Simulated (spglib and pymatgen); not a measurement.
## Rb₃AsSe₄ structure problem

Data:

```xyz
32
Lattice="9.7416 0.0000 0.0000 0.0000 11.4571 0.0000 0.0000 0.0000 10.1317" Properties=species:S:1:pos:R:3 pbc="T T T"
Rb     6.3229     8.5928     9.2789
Rb     3.4186     2.8643     0.8528
Rb     8.2894     2.8643     4.2130
Rb     1.4522     8.5928     5.9186
Rb     0.5601     0.4960     8.1583
Rb     9.1814    10.9611     1.9733
Rb     4.3106    10.9611     3.0925
Rb     5.4309     0.4960     7.0392
Rb     5.4309     5.2326     7.0392
Rb     4.3106     6.2245     3.0925
Rb     9.1814     6.2245     1.9733
Rb     0.5601     5.2326     8.1583
As     7.5209     2.8643     9.8868
As     2.2207     8.5928     0.2449
As     7.0915     8.5928     4.8209
As     2.6501     2.8643     5.3107
Se     3.4007    10.5230     9.8256
Se     6.3409     0.9341     0.3061
Se     1.4701     0.9341     4.7598
Se     8.2715    10.5230     5.3719
Se     8.2715     6.6626     5.3719
Se     1.4701     4.7944     4.7598
Se     6.3409     4.7944     0.3061
Se     3.4007     6.6626     9.8256
Se     0.1572     8.5928     9.2637
Se     9.5843     2.8643     0.8680
Se     4.7135     2.8643     4.1979
Se     5.0280     8.5928     5.9338
Se     7.9152     2.8643     7.5986
Se     1.8263     8.5928     2.5330
Se     6.6971     8.5928     2.5328
Se     3.0444     2.8643     7.5988
```

Task: Determine the space group and list the independent atoms.

Result: Orthorhombic, point group mmm, Pearson symbol oP32; the primitive cell holds 32 atoms. Sites, in one of the equivalent choices of origin:

Space group Pnma (No. 62); a = 9.742 Å, b = 11.457 Å, c = 10.132 Å, α = β = γ = 90.00°

```tsv
atom	site	symmetry	x	y	z
Rb	4c	.m.	0.3509	0.2500	0.0842
Rb	8d	1	0.0575	0.0433	0.8052
As	4c	.m.	0.2280	0.7500	0.0242
Se	8d	1	0.1509	0.0815	0.4698
Se	4c	.m.	0.4839	0.2500	0.4143
Se	4c	.m.	0.1875	0.7500	0.2500
```

The structure is the DFT-relaxed one (GGA, GGA+U or r2SCAN) of Materials Project entry mp-18305. Analysis: spglib and pymatgen, 0.01 Å.
